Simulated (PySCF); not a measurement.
PySCF input for Be(H)(NMe2) (C2H7BeN), SMILES C[N]([BeH])C, B3LYP-D3(BJ)/def2-SVP. 

```python
import numpy as np
from pyscf import gto, scf, dft
from pyscf.geomopt import geometric_solver

mol = gto.M(
    atom='''
    Be    0.00000000    0.00000003   -1.75248708
    H    -0.00000001    0.00000006   -3.02156762
    N     0.00000000    0.00000000   -0.23969324
    C    -0.00000000    1.18719730    0.57730498
    C    -0.00000000   -1.18719732    0.57730494
    H     0.88734397    1.22287839    1.22461450
    H    -0.88734398    1.22287838    1.22461450
    H     0.00000000    2.07029332   -0.05837438
    H    -0.88734398   -1.22287842    1.22461445
    H     0.88734398   -1.22287843    1.22461445
    H    -0.00000001   -2.07029331   -0.05837445
    ''',
    basis='def2-SVP',
    charge=0,
    spin=0,
    max_memory=1600,
    verbose=3,
)
mf = dft.RKS(mol, xc='b3lyp').density_fit(auxbasis='def2-universal-jkfit')
mf.disp = 'd3bj'
mf.grids.level = 3
mf.conv_tol = 1e-9
mf.max_cycle = 100
mf.kernel()
grad = mf.nuc_grad_method()
grad.grid_response = mol.nao <= 150
conv, mol_eq = geometric_solver.kernel(grad, convergence_set='GAU_TIGHT', maxsteps=100)
print(mol_eq.tostring(format='xyz'))
mf.reset(mol_eq)
mf.kernel()
```

Program output:

```
[...]
--------------- DFRKS_Scanner gradients ---------------
         x                y                z
0 Be     0.0000000000    -0.0000256136    -0.0000443401
1 H     0.0000000000     0.0000271411     0.0000238762
2 N    -0.0000000000    -0.0000283831     0.0001186141
3 C     0.0000000000    -0.0000348464    -0.0000517377
4 C    -0.0000000000     0.0000904744    -0.0000654723
5 H    -0.0000053551     0.0000050217    -0.0000143241
6 H     0.0000053551     0.0000050217    -0.0000143241
7 H     0.0000000000     0.0000081416     0.0000229618
8 H     0.0000027548    -0.0000153347    -0.0000009273
9 H    -0.0000027548    -0.0000153347    -0.0000009273
10 H     0.0000000000    -0.0000162880     0.0000266010
----------------------------------------------
cycle 6: E = -149.838679173  dE = -8.15447e-07  norm(grad) = 0.000194265
Step    5 : Displace = 2.449e-03/5.362e-03 (rms/max) Trust = 3.000e-01 (+) Grad = 5.857e-05/1.220e-04 (rms/max) E (change) = -149.8386791730 (-8.154e-07) Quality = 1.148
Hessian Eigenvalues: 2.30000e-02 2.30000e-02 2.56158e-02 ... 3.60629e-01 3.94688e-01 4.25596e-01

Geometry optimization cycle 7
Cartesian coordinates (Angstrom)
 Atom        New coordinates             dX        dY        dZ
  Be  -0.000000  -0.000157  -1.736286   -0.000000 -0.000289 -0.000006
   H  -0.000000   0.001398  -3.064581   -0.000000 -0.001754 -0.000051
   N  -0.000000  -0.000318  -0.227610    0.000000  0.000550 -0.000027
   C  -0.000000   1.208483   0.574293    0.000000  0.000260  0.000420
   C  -0.000000  -1.208758   0.574739   -0.000000  0.000207 -0.000360
   H   0.891242   1.266838   1.231332   -0.000010  0.000024  0.000489
   H  -0.891242   1.266838   1.231332    0.000010  0.000024  0.000489
   H  -0.000000   2.108241  -0.062576    0.000000  0.000414  0.000632
   H  -0.891228  -1.266884   1.231835   -0.000021  0.000035 -0.000398
   H   0.891228  -1.266884   1.231835    0.000021  0.000035 -0.000398
   H  -0.000000  -2.108795  -0.061742    0.000000  0.000495 -0.000790
converged SCF energy = -149.838679268208
--------------- DFRKS_Scanner gradients ---------------
         x                y                z
0 Be    -0.0000000000    -0.0000378854    -0.0000214649
1 H     0.0000000000     0.0000212004     0.0000107612
2 N    -0.0000000000     0.0000058529     0.0000579095
3 C     0.0000000000    -0.0000299722    -0.0000276336
4 C    -0.0000000000     0.0000520106    -0.0000428241
5 H    -0.0000000475     0.0000063473    -0.0000004514
6 H     0.0000000475     0.0000063473    -0.0000004514
7 H    -0.0000000000     0.0000056229     0.0000076126
8 H    -0.0000024064    -0.0000089560     0.0000044356
9 H     0.0000024064    -0.0000089560     0.0000044356
10 H    -0.0000000000    -0.0000116119     0.0000076709
----------------------------------------------
cycle 7: E = -149.838679268  dE = -9.52426e-08  norm(grad) = 0.000112364
Step    6 : Displace = 7.459e-04/1.761e-03 (rms/max) Trust = 3.000e-01 (=) Grad = 3.388e-05/6.737e-05 (rms/max) E (change) = -149.8386792682 (-9.524e-08) Quality = 1.366
Hessian Eigenvalues: 2.30000e-02 2.30000e-02 2.56158e-02 ... 3.57097e-01 3.86620e-01 4.31586e-01

Geometry optimization cycle 8
Cartesian coordinates (Angstrom)
 Atom        New coordinates             dX        dY        dZ
  Be  -0.000000  -0.000137  -1.736316   -0.000000  0.000020 -0.000030
   H  -0.000000   0.000345  -3.064651   -0.000000 -0.001053 -0.000070
   N  -0.000000  -0.000033  -0.227667    0.000000  0.000286 -0.000057
   C  -0.000000   1.208613   0.574535    0.000000  0.000131  0.000242
   C  -0.000000  -1.208660   0.574568    0.000000  0.000099 -0.000171
   H   0.891242   1.266761   1.231598    0.000000 -0.000077  0.000266
   H  -0.891242   1.266761   1.231598   -0.000000 -0.000077  0.000266
   H  -0.000000   2.108463  -0.062201    0.000000  0.000222  0.000375
   H  -0.891242  -1.266794   1.231625   -0.000014  0.000090 -0.000211
   H   0.891242  -1.266794   1.231625    0.000014  0.000090 -0.000211
   H  -0.000000  -2.108526  -0.062141    0.000000  0.000269 -0.000399
converged SCF energy = -149.838679301277
--------------- DFRKS_Scanner gradients ---------------
         x                y                z
0 Be    -0.0000000000    -0.0000228626     0.0000003911
1 H     0.0000000000     0.0000098256    -0.0000010113
2 N    -0.0000000000     0.0000128034    -0.0000046566
3 C    -0.0000000000    -0.0000013534     0.0000004763
4 C     0.0000000000    -0.0000015832    -0.0000018693
5 H     0.0000024011     0.0000010327     0.0000042901
6 H    -0.0000024011     0.0000010327     0.0000042901
7 H    -0.0000000000     0.0000012962    -0.0000034831
8 H    -0.0000010955    -0.0000003084     0.0000021014
9 H     0.0000010955    -0.0000003084     0.0000021014
10 H    -0.0000000000     0.0000004254    -0.0000026302
----------------------------------------------
cycle 8: E = -149.838679301  dE = -3.30686e-08  norm(grad) = 2.99482e-05
Step    7 : Displace = 4.258e-04/1.062e-03 (rms/max) Trust = 3.000e-01 (=) Grad = 9.030e-06/2.287e-05 (rms/max) E (change) = -149.8386793013 (-3.307e-08) Quality = 1.179
Hessian Eigenvalues: 2.30000e-02 2.30000e-02 2.56158e-02 ... 3.65184e-01 3.96068e-01 4.31607e-01

Geometry optimization cycle 9
Cartesian coordinates (Angstrom)
 Atom        New coordinates             dX        dY        dZ
  Be  -0.000000  -0.000043  -1.736323    0.000000  0.000094 -0.000006
   H  -0.000000   0.000126  -3.064661   -0.000000 -0.000219 -0.000010
   N  -0.000000   0.000008  -0.227680    0.000000  0.000041 -0.000012
   C  -0.000000   1.208624   0.574573    0.000000  0.000011  0.000037
   C  -0.000000  -1.208643   0.574540    0.000000  0.000017 -0.000028
   H   0.891242   1.266730   1.231629   -0.000000 -0.000031  0.000031
   H  -0.891242   1.266730   1.231629    0.000000 -0.000031  0.000031
   H  -0.000000   2.108497  -0.062123    0.000000  0.000034  0.000078
   H  -0.891244  -1.266767   1.231587   -0.000002  0.000027 -0.000038
   H   0.891244  -1.266767   1.231587    0.000002  0.000027 -0.000038
   H  -0.000000  -2.108494  -0.062186    0.000000  0.000032 -0.000045
converged SCF energy = -149.838679306046
--------------- DFRKS_Scanner gradients ---------------
         x                y                z
0 Be     0.0000000000    -0.0000095274     0.0000035525
1 H     0.0000000000     0.0000038480    -0.0000020521
2 N    -0.0000000000     0.0000087568    -0.0000106937
3 C    -0.0000000000     0.0000056012     0.0000045531
4 C     0.0000000000    -0.0000105433     0.0000065842
5 H     0.0000005844    -0.0000008925     0.0000014355
6 H    -0.0000005844    -0.0000008925     0.0000014355
7 H    -0.0000000000    -0.0000012146    -0.0000023522
8 H    -0.0000000246     0.0000014592    -0.0000000713
9 H     0.0000000246     0.0000014592    -0.0000000713
10 H    -0.0000000000     0.0000019460    -0.0000023203
----------------------------------------------
cycle 9: E = -149.838679306  dE = -4.76902e-09  norm(grad) = 2.33861e-05
Step    8 : Displace = 8.510e-05/2.202e-04 (rms/max) Trust = 3.000e-01 (=) Grad = 7.051e-06/1.382e-05 (rms/max) E (change) = -149.8386793060 (-4.769e-09) Quality = 1.345
Hessian Eigenvalues: 2.30000e-02 2.30000e-02 2.56158e-02 ... 3.55129e-01 3.87447e-01 4.33597e-01

Geometry optimization cycle 10
Cartesian coordinates (Angstrom)
 Atom        New coordinates             dX        dY        dZ
  Be  -0.000000   0.000025  -1.736323   -0.000000  0.000068  0.000000
   H  -0.000000   0.000055  -3.064657   -0.000000 -0.000071  0.000004
   N  -0.000000   0.000011  -0.227678    0.000000  0.000003  0.000001
   C  -0.000000   1.208620   0.574576    0.000000 -0.000005  0.000003
   C  -0.000000  -1.208636   0.574530    0.000000  0.000006 -0.000010
   H   0.891242   1.266726   1.231628   -0.000000 -0.000004 -0.000001
   H  -0.891242   1.266726   1.231628    0.000000 -0.000004 -0.000001
   H  -0.000000   2.108505  -0.062100    0.000000  0.000008  0.000022
   H  -0.891243  -1.266768   1.231577    0.000001 -0.000000 -0.000010
   H   0.891243  -1.266768   1.231577   -0.000001 -0.000000 -0.000010
   H  -0.000000  -2.108495  -0.062186    0.000000 -0.000001  0.000001
converged SCF energy = -149.838679306623
--------------- DFRKS_Scanner gradients ---------------
         x                y                z
0 Be     0.0000000000    -0.0000011685     0.0000009761
1 H     0.0000000000     0.0000003614    -0.0000008779
2 N    -0.0000000000     0.0000050026    -0.0000079527
3 C    -0.0000000000     0.0000065956     0.0000040279
4 C     0.0000000000    -0.0000089579     0.0000064251
5 H     0.0000002025    -0.0000010019    -0.0000004063
6 H    -0.0000002025    -0.0000010019    -0.0000004063
7 H    -0.0000000000    -0.0000012162    -0.0000004573
8 H    -0.0000012580     0.0000009643     0.0000001761
9 H     0.0000012580     0.0000009643     0.0000001761
10 H    -0.0000000000    -0.0000005417    -0.0000016807
----------------------------------------------
cycle 10: E = -149.838679307  dE = -5.7733e-10  norm(grad) = 1.68836e-05
Step    9 : Displace = 3.117e-05/7.079e-05 (rms/max) Trust = 3.000e-01 (=) Grad = 5.091e-06/1.102e-05 (rms/max) E (change) = -149.8386793066 (-5.773e-10) Quality = 0.541
Hessian Eigenvalues: 2.30000e-02 2.30000e-02 2.56158e-02 ... 3.53475e-01 3.83777e-01 4.54885e-01

Geometry optimization cycle 11
Cartesian coordinates (Angstrom)
 Atom        New coordinates             dX        dY        dZ
  Be  -0.000000   0.000051  -1.736317   -0.000000  0.000026  0.000006
   H  -0.000000   0.000060  -3.064648   -0.000000  0.000005  0.000009
   N  -0.000000   0.000001  -0.227672    0.000000 -0.000010  0.000006
   C  -0.000000   1.208607   0.574569    0.000000 -0.000012 -0.000007
   C  -0.000000  -1.208631   0.574526    0.000000  0.000005 -0.000004
   H   0.891239   1.266727   1.231622   -0.000002  0.000002 -0.000006
   H  -0.891239   1.266727   1.231622    0.000002  0.000002 -0.000006
   H  -0.000000   2.108497  -0.062103    0.000000 -0.000008 -0.000003
   H  -0.891238  -1.266772   1.231575    0.000005 -0.000005 -0.000002
   H   0.891238  -1.266772   1.231575   -0.000005 -0.000005 -0.000002
   H  -0.000000  -2.108495  -0.062178    0.000000 -0.000000  0.000008
converged SCF energy = -149.838679307214
--------------- DFRKS_Scanner gradients ---------------
         x                y                z
0 Be     0.0000000000     0.0000018385     0.0000014733
1 H    -0.0000000000    -0.0000006857     0.0000000914
2 N    -0.0000000000    -0.0000024308     0.0000042946
3 C     0.0000000000    -0.0000039050    -0.0000018716
4 C     0.0000000000     0.0000036970    -0.0000014726
5 H    -0.0000012306     0.0000001582    -0.0000008974
6 H     0.0000012306     0.0000001582    -0.0000008974
7 H    -0.0000000000    -0.0000002402     0.0000007824
8 H     0.0000019859    -0.0000000070    -0.0000014750
9 H    -0.0000019859    -0.0000000070    -0.0000014750
10 H    -0.0000000000     0.0000014239     0.0000014474
----------------------------------------------
cycle 11: E = -149.838679307  dE = -5.90603e-10  norm(grad) = 9.3108e-06
Step   10 : Displace = 1.175e-05/2.530e-05 (rms/max) Trust = 3.000e-01 (=) Grad = 2.807e-06/4.935e-06 (rms/max) E (change) = -149.8386793072 (-5.906e-10) Quality = 1.821
Hessian Eigenvalues: 2.30000e-02 2.30000e-02 2.56158e-02 ... 3.53475e-01 3.83777e-01 4.54885e-01
Converged! =D

11
XYZ from PySCF
Be         -0.00000000        0.00005119       -1.73631679
H          -0.00000001        0.00005995       -3.06464810
N          -0.00000000        0.00000072       -0.22767212
C          -0.00000000        1.20860734        0.57456909
C          -0.00000000       -1.20863095        0.57452558
H           0.89123924        1.26672738        1.23162176
H          -0.89123924        1.26672738        1.23162177
H          -0.00000000        2.10849674       -0.06210326
H          -0.89123792       -1.26677222        1.23157538
H           0.89123792       -1.26677222        1.23157537
H          -0.00000000       -2.10849532       -0.06217763
converged SCF energy = -149.8386793072
```

Self-consistency was reached.
